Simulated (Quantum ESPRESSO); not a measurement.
Cs2RbScF6, space group I4/mmm (No. 139):

```
CELL_PARAMETERS angstrom
      0.00000     4.71193     4.85472
      4.71193     0.00000     4.85472
      4.71193     4.71193     0.00000
ATOMIC_POSITIONS crystal
  Cs 0.75000 0.75000 0.75000
  Cs 0.25000 0.25000 0.25000
  Rb 0.50000 0.50000 0.50000
  Sc 0.00000 0.00000 0.00000
  F  0.78449 0.21551 0.21551
  F  0.21551 0.78449 0.78449
  F  0.21551 0.78449 0.21551
  F  0.78449 0.21551 0.78449
  F  0.21160 0.21160 0.78840
  F  0.78840 0.78840 0.21160
```
The cell was made here from a computed Materials Project entry: strained by +2 % along the cube axis and by -1 % across it, atoms relaxed (PBE without dispersion, pw.x of a modified build of Quantum ESPRESSO, symmetry kept). The parent is Cs2RbScF6 in Fm-3m; whether this form has been observed was not checked. Stability against distortions was not tested. The run has no spin polarisation.

```csv
site,Wyckoff letter,site symmetry
Cs,d,-4m2
Rb,b,4/mmm
Sc,a,4/mmm
F1,h,m2m
F2,e,4mm
```

Cores are frozen. Against all-electron runs on small test molecules, this scheme's |Vzz| missed by −11 % on Sc, −6 to +4 % (−29 % in KF) on F. Rb had no test against all-electron runs.

Where does symmetry force the field gradient to vanish or to be axial, and what does PBE PAW (JTH datasets; density from pw.x of Quantum ESPRESSO, gradients reconstructed from it by a script) give?


```json
[
 {"site": "Cs", "by symmetry": "axial, η = 0 (an axis of order 3 or more)", "Vzz (a.u.)": "under 0.02", "η_Q": "–"},
 {"site": "Rb", "by symmetry": "axial, η = 0 (an axis of order 3 or more)", "Vzz (a.u.)": "0.276", "η_Q": "0.00"},
 {"site": "Sc", "by symmetry": "axial, η = 0 (an axis of order 3 or more)", "Vzz (a.u.)": "0.090", "η_Q": "0.00"},
 {"site": "F1", "by symmetry": "η is free", "Vzz (a.u.)": "0.173", "η_Q": "0.15"},
 {"site": "F2", "by symmetry": "axial, η = 0 (an axis of order 3 or more)", "Vzz (a.u.)": "0.217", "η_Q": "0.00"}
]
```
